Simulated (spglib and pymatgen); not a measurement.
# La$_{2}$Sn$_{5}$Rh$_{3}$ structure problem

Space group Ibam (No. 72); a = 10.9475 Å, b = 12.9162 Å, c = 6.4502 Å, α = β = γ = 90.00°

```json
[
 {"atom": "La", "site": "8j", "symmetry": "..m", "x": "0.2290", "y": "0.1422", "z": "0.0000"},
 {"atom": "Sn", "site": "8j", "symmetry": "..m", "x": "0.1645", "y": "0.4111", "z": "0.0000"},
 {"atom": "Sn", "site": "4a", "symmetry": "222", "x": "0.0000", "y": "0.0000", "z": "0.2500"},
 {"atom": "Sn", "site": "8g", "symmetry": ".2.", "x": "0.0000", "y": "0.2758", "z": "0.2500"},
 {"atom": "Rh", "site": "8j", "symmetry": "..m", "x": "0.1075", "y": "0.1401", "z": "0.5000"},
 {"atom": "Rh", "site": "4b", "symmetry": "222", "x": "0.0000", "y": "0.5000", "z": "0.2500"}
]
```

**Question.** Which lines does a powder of this crystal give with Mo Kα radiation (λ = 0.71073 Å)?

**Answer.** Simulated powder pattern, Mo Kα, λ = 0.71073 Å (kinematic, ideal powder, no thermal factors, no anomalous dispersion; the 30 strongest lines at most, above 1 %, up to 2θ = 45°):

| 2θ (°) | d (Å) | I/Imax (%) | hkl |
|---|---|---|---|
| 7.44 | 5.474 | 7.9 | (200) |
| 12.65 | 3.225 | 7.6 | (002) |
| 14.33 | 2.850 | 66 | (321) |
| 14.63 | 2.792 | 16 | (141) |
| 14.67 | 2.784 | 12 | (330) |
| 14.68 | 2.781 | 74 | (240) |
| 14.70 | 2.779 | 100 | (202) |
| 14.92 | 2.737 | 11 | (400) |
| 16.26 | 2.512 | 21 | (132) |
| 16.52 | 2.473 | 19 | (411) |
| 17.92 | 2.282 | 96 | (042) |
| 18.81 | 2.175 | 15 | (431) |
| 19.41 | 2.108 | 8.4 | (350) |
| 19.60 | 2.088 | 16 | (440) |
| 19.61 | 2.087 | 23 | (402) |
| 20.74 | 1.974 | 26 | (521) |
| 22.53 | 1.820 | 13 | (170) |
| 23.01 | 1.782 | 12 | (361) |
| 23.02 | 1.781 | 18 | (323) |
| 23.40 | 1.753 | 12 | (442) |
| 25.46 | 1.613 | 24 | (004) |
| 25.85 | 1.589 | 10 | (640) |
| 25.86 | 1.588 | 9.9 | (602) |
| 27.55 | 1.493 | 11 | (523) |
| 28.05 | 1.467 | 19 | (372) |
| 29.52 | 1.395 | 21 | (244) |
| 32.29 | 1.278 | 8.6 | (662) |
| 35.25 | 1.174 | 9.0 | (842) |
| 37.68 | 1.100 | 8.8 | (932)+(950) |
| 40.78 | 1.020 | 7.7 | (046) |

Structure: Materials Project mp-30755, relaxed with DFT. Worked out with spglib and pymatgen to 0.01 Å.
